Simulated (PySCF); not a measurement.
Gas-phase reaction: 3 GeH2Cl2 = 2 GeH3 + 2 Cl2 + GeCl2

Method: PySCF energies plus ideal-gas RRHO corrections (1 bar). † marks an energy on the PBE0/def2-TZVP geometry and frequencies; other levels use their own. CCSD(T) freezes the core. 6-31G* has spherical d functions here. Open shells (unrestricted): GeH3 (multiplicity 2); the rest are closed-shell singlets. B3LYP is the form with VWN-RPA correlation. Ge: all electrons, no relativistic terms. GeH3: computed as isolated molecules; such fragments, hydroxides, amides, oligomers or adducts are transient or little studied in the gas. CCSD(T) isn't extrapolated to the basis-set limit; its ΔH°(298 K) is 941.4 kJ in def2-SVP and 947.3 kJ in def2-TZVPP. The harmonic model lacks anharmonicity and excited electronic states, which grow with temperature; levels with a mode under 35 cm⁻¹ are left out.

ΔH° and ΔS° at 298 K: B3LYP/6-31G* 873 kJ, 298 J/K; BLYP/def2-TZVP† 800 kJ, 298 J/K; CCSD(T)/def2-SVP† 941 kJ, 298 J/K.

With the heat capacities included, give log10 K (1 bar) at 600, 1600, 1800, 2000, 2500 K from B3LYP/6-31G*, BLYP/def2-TZVP†, CCSD(T)/def2-SVP†.


```json
[
 {"T (K)": "600", "B3LYP/6-31G*": "-60.5", "BLYP/def2-TZVP†": "-54.2", "CCSD(T)/def2-SVP†": "-66.4"},
 {"T (K)": "1600", "B3LYP/6-31G*": "-13.5", "BLYP/def2-TZVP†": "-11.1", "CCSD(T)/def2-SVP†": "-15.7"},
 {"T (K)": "1800", "B3LYP/6-31G*": "-10.4", "BLYP/def2-TZVP†": "-8.3", "CCSD(T)/def2-SVP†": "-12.4"},
 {"T (K)": "2000", "B3LYP/6-31G*": "-8.0", "BLYP/def2-TZVP†": "-6.1", "CCSD(T)/def2-SVP†": "-9.8"},
 {"T (K)": "2500", "B3LYP/6-31G*": "-3.6", "BLYP/def2-TZVP†": "-2.1", "CCSD(T)/def2-SVP†": "-5.1"}
]
```
